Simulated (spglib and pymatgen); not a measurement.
An unreduced description of a crystal follows.

```
CELL_PARAMETERS angstrom
      5.50914     0.37355    -2.30056
     -1.96546    -1.90627    -5.01619
     -1.19277    18.13140     0.08772
ATOMIC_POSITIONS crystal
  Ag 0.86324 0.39302 0.06813
  Ag 0.44416 0.43704 0.56813
  Ag 0.86324 0.46812 0.64323
  Ag 0.36324 0.93704 0.06813
  Ag 0.36324 0.01214 0.64323
  Ag 0.94416 0.96812 0.14323
  Ag 0.44416 0.51214 0.14323
  Ag 0.94416 0.89302 0.56813
  I  0.83894 0.10996 0.77075
  I  0.46846 0.12534 0.27075
  I  0.83894 0.77982 0.94061
  I  0.46846 0.79520 0.44061
  I  0.33894 0.29520 0.94061
  I  0.96846 0.27982 0.44061
  I  0.33894 0.62534 0.77075
  I  0.96846 0.60996 0.27075
  O  0.74956 0.88906 0.67760
  O  0.56878 0.17312 0.98630
  O  0.49650 0.90966 0.81371
  O  0.06878 0.99328 0.98630
  O  0.73862 0.73204 0.22506
  O  0.55784 0.01610 0.53376
  O  0.31090 0.40966 0.31371
  O  0.49650 0.49360 0.89765
  O  0.05784 0.38906 0.17760
  O  0.31090 0.99360 0.39765
  O  0.24956 0.51610 0.03376
  O  0.81090 0.99550 0.39765
  O  0.24956 0.65994 0.67760
  O  0.55784 0.15994 0.17760
  O  0.23862 0.91188 0.22506
  O  0.23862 0.67312 0.48630
  O  0.74956 0.74522 0.03376
  O  0.99650 0.49550 0.89765
  O  0.05784 0.24522 0.53376
  O  0.99650 0.91156 0.81371
  O  0.56878 0.41188 0.72506
  O  0.73862 0.49328 0.48630
  O  0.81090 0.41156 0.31371
  O  0.06878 0.23204 0.72506
```

Problem. Find the space group, the conventional cell and the occupied Wyckoff positions.

Solution. Orthorhombic, point group mmm, Pearson symbol oP40; the primitive cell holds 40 atoms. Sites, in one of the equivalent choices of origin:

Space group Pbca (No. 61); a = 5.7148 Å, b = 5.9819 Å, c = 17.2487 Å, α = β = γ = 90.00°

| atom | site | symmetry | x | y | z |
|---|---|---|---|---|---|
| Ag | 8c | 1 | 0.0220 | 0.2095 | 0.4625 |
| I | 8c | 1 | 0.0077 | 0.1852 | 0.1651 |
| O | 8c | 1 | 0.1354 | 0.0959 | 0.0719 |
| O | 8c | 1 | 0.2490 | 0.3428 | 0.2080 |
| O | 8c | 1 | 0.3399 | 0.4151 | 0.3806 |

Coordinates from mp-1202188 of the Materials Project (computed, not measured). Worked out with spglib and pymatgen to 0.01 Å.
